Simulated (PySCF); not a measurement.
pentachlorodisilane (Cl5HSi2), SMILES Cl[Si](Cl)(Cl)[SiH](Cl)Cl.

Geometry optimised at ωB97X-D3(BJ)/def2-SVP. Other conformers were not sampled.

These are HF/def2-TZVP run with PySCF values and carry that method's errors.

Gas-phase values at a fixed geometry.

Problem. Estimate the frontier levels, gap, dipole moment. (Estimate from the structure and the level; the computed values follow.)

Solution. 
```yaml
highest_occupied_level: -11.47 eV
lowest_empty_level: 2.33 eV
orbital_gap: 13.80 eV
dipole_moment: 1.12 D
quadrupole, principal values (traceless, Buckingham form, about the centre of nuclear charge): -2.95, -1.38, 4.34 D·Å
```
